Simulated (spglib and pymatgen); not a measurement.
Rb₂S₃: one structure

Given:

```
Rb2S3
1.0
    3.73536    -5.29854     0.00000
    3.73536     5.29854     0.00000
    0.00000     0.00000     7.74631
Rb S
4 6
Direct
  0.42162   0.57838   0.80952
  0.57838   0.42162   0.30952
  0.89359   0.10641   0.53885
  0.10641   0.89359   0.03885
  0.38289   0.06633   0.65269
  0.61711   0.93367   0.15269
  0.93367   0.61711   0.65269
  0.06633   0.38289   0.15269
  0.79954   0.20046   0.00366
  0.20046   0.79954   0.50366
```

**Question.** Determine the space group and list the independent atoms.

**Answer.** Orthorhombic, point group mm2, Pearson symbol oS20; the primitive cell holds 10 atoms. Sites, in one of the equivalent choices of origin:

Space group Cmc2₁ (No. 36); a = 7.471 Å, b = 10.597 Å, c = 7.746 Å, α = 90.00°, β = 90.00°, γ = 90.00°

```tsv
atom	site	symmetry	x	y	z
Rb	4a	m..	0.0000	0.4216	0.1905
Rb	4a	m..	0.0000	0.1064	0.9612
S	8b	1	0.2246	0.1583	0.3473
S	4a	m..	0.0000	0.2005	0.4963
```

The structure is the DFT-relaxed one (GGA, GGA+U or r2SCAN) of Materials Project entry mp-7446. By spglib and pymatgen, symprec 0.01 Å.
